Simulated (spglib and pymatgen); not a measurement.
# Bi$_{2}$(Pb$_{2}$S$_{3}$)$_{3}$: a form to analyse

An unreduced description of a crystal follows.

```
Bi2(Pb2S3)3
1.0
    9.65770   -22.83292   -23.90043
   15.14485    -3.24413   -28.40933
   -0.68605    -6.82746     2.24939
Bi Pb S
4 12 18
Direct
  0.95974   0.76441   0.10912
  0.59454   0.62961   0.97432
  0.95974   0.61161   0.95632
  0.59454   0.47681   0.82152
  0.23224   0.28311   0.62782
  0.04804   0.29171   0.63642
  0.32204   0.95811   0.30282
  0.85594   0.29181   0.63652
  0.50624   0.94951   0.29422
  0.32204   0.69331   0.03802
  0.69834   0.94941   0.29412
  0.04804   0.90771   0.25242
  0.23224   0.54791   0.89262
  0.77714   0.62061   0.96532
  0.50624   0.33351   0.67822
  0.77714   0.12061   0.46532
  0.68604   0.29911   0.64382
  0.95944   0.08661   0.43132
  0.41504   0.50941   0.85412
  0.59484   0.15461   0.49932
  0.13924   0.28521   0.62992
  0.41504   0.95601   0.30072
  0.05704   0.59071   0.93542
  0.49724   0.65051   0.99522
  0.86824   0.61691   0.96162
  0.86824   0.94211   0.28682
  0.22054   0.87221   0.21692
  0.33374   0.36901   0.71372
  0.95944   0.29001   0.63472
  0.59484   0.95121   0.29592
  0.22054   0.98221   0.32692
  0.33374   0.25901   0.60372
  0.68604   0.62431   0.96902
  0.13924   0.73181   0.07652
```

Task: Find the space group, the conventional cell and the occupied Wyckoff positions.

Result: Orthorhombic, point group mmm, Pearson symbol oS68; the primitive cell holds 34 atoms. Sites, in one of the equivalent choices of origin:

Space group Cmcm (No. 63); a = 4.1918 Å, b = 13.8206 Å, c = 31.5410 Å, α = 90.00°, β = 90.00°, γ = 90.00°

```csv
atom,site,symmetry,x,y,z
Bi,8f,m..,0.0000,0.3174,0.1736
Pb,4c,m2m,0.0000,0.5788,0.2500
Pb,4b,2/m..,0.0000,0.5000,0.0000
Pb,8f,m..,0.0000,0.2291,0.5580
Pb,8f,m..,0.0000,0.0449,0.1176
S,8f,m..,0.0000,0.4089,0.0874
S,8f,m..,0.0000,0.1379,0.0267
S,4c,m2m,0.0000,0.2201,0.2500
S,8f,m..,0.0000,0.0566,0.6950
S,8f,m..,0.0000,0.6823,0.1483
```

Structure: Materials Project mp-1201230, relaxed with DFT. (spglib and pymatgen; tolerance 0.01 Å.)
